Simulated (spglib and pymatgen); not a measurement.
```yaml
crystal:
  lattice:
    - [4.25231, 0.00000, 0.00000]
    - [0.00000, 4.25231, 0.00000]
    - [0.00000, 0.00000, 4.25231]
  atoms:
    - { symbol: Cs, position: [0.00000, 0.00000, 0.00000] }
    - { symbol: Mg, position: [0.50000, 0.50000, 0.50000] }
    - { symbol: F, position: [0.00000, 0.50000, 0.50000] }
    - { symbol: F, position: [0.50000, 0.00000, 0.50000] }
    - { symbol: F, position: [0.50000, 0.50000, 0.00000] }
```

Convert this structure to an XYZ file.


```xyz
5
Lattice="4.2523 0.0000 0.0000 0.0000 4.2523 0.0000 0.0000 0.0000 4.2523" Properties=species:S:1:pos:R:3 pbc="T T T"
Cs     0.0000     0.0000     0.0000
Mg     2.1262     2.1262     2.1262
F      0.0000     2.1262     2.1262
F      2.1262     0.0000     2.1262
F      2.1262     2.1262     0.0000
```

Structure: Materials Project mp-8401, relaxed with DFT. Worked out with spglib and pymatgen to 0.01 Å.
